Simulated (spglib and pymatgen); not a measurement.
The cell below is in an arbitrary setting: basis, origin, orientation and order of atoms are not standard.

```
CELL_PARAMETERS angstrom
     -1.89488     2.44326    -2.68013
      1.89488     2.44326    -2.68013
      3.78975     0.00000    -5.36026
ATOMIC_POSITIONS crystal
  C  0.17066 0.09071 0.66217
  C  0.17066 0.60575 0.40465
  Ca 0.67066 0.84823 0.03341
```

**Question.** Find the space group, the conventional cell and the occupied Wyckoff positions.

**Answer.** Orthorhombic, point group mmm, Pearson symbol oI6; the primitive cell holds 3 atoms. Sites, in one of the equivalent choices of origin:

Space group Immm (No. 71); a = 3.7898 Å, b = 4.8865 Å, c = 5.3603 Å, α = 90.00°, β = 90.00°, γ = 90.00°

```tsv
atom	site	symmetry	x	y	z
Ca	2a	mmm	0.0000	0.0000	0.0000
C	4h	m2m	0.0000	0.1288	0.5000
```

Structure: Materials Project mp-2382752, relaxed with DFT. (spglib and pymatgen; tolerance 0.01 Å.)
